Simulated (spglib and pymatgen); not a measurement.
```cif
data_In10Rb2S16
_chemical_formula_sum 'Rb2 In10 S16'
_space_group_name_H-M_alt 'C2/m'
_space_group_IT_number 12
_space_group_name_Hall '-C 2y'
_cell_length_a 19.12398
_cell_length_b 3.88849
_cell_length_c 9.32185
_cell_angle_alpha 90.000
_cell_angle_beta 102.651
_cell_angle_gamma 90.000
loop_
_atom_site_label
_atom_site_type_symbol
_atom_site_symmetry_multiplicity
_atom_site_Wyckoff_symbol
_atom_site_fract_x
_atom_site_fract_y
_atom_site_fract_z
_atom_site_occupancy
Rb1 Rb 2 d 0.00000 0.50000 0.50000 1
In1 In 4 i 0.28871 0.00000 0.66128 1
In2 In 4 i 0.35233 0.00000 0.08057 1
In3 In 2 a 0.00000 0.00000 0.00000 1
S1 S 4 i 0.16557 0.00000 0.47944 1
S2 S 4 i 0.07352 0.00000 0.79325 1
S3 S 4 i 0.08371 0.50000 0.13033 1
S4 S 4 i 0.23662 0.00000 0.15310 1
```

Task: Decompose the zone-centre vibrations into irreducible representations and say which are IR or Raman active.

Result: Point group 2/m, 14 atoms in the primitive cell, 42 modes. Γ = 12Ag + 6Bg + 8Au + 16Bu. Acoustic: Au + 2Bu. IR active: 7Au + 14Bu. Raman active: 12Ag + 6Bg. Silent: none. (Labels as in phonopy's character tables, standard setting.)

Task: State what symmetry allows for the dielectric, piezoelectric and elastic tensors.

Result: 
- Point group = 2/m
- Centre of inversion = yes
- Chiral (Sohncke) group = no
- Spontaneous polarisation = forbidden
- Dielectric tensor = 4 independent; non-zero ε11, ε22, ε33, ε13
- Piezoelectric tensor = all zero
- Elastic tensor = 13 independent; non-zero C11, C12, C13, C15, C22, C23, C25, C33, C35, C44, C46, C55, C66

(Cartesian frame: b along y, a along x; Voigt indices.)

Coordinates from mp-20938 of the Materials Project (computed, not measured). By spglib and pymatgen, symprec 0.01 Å.
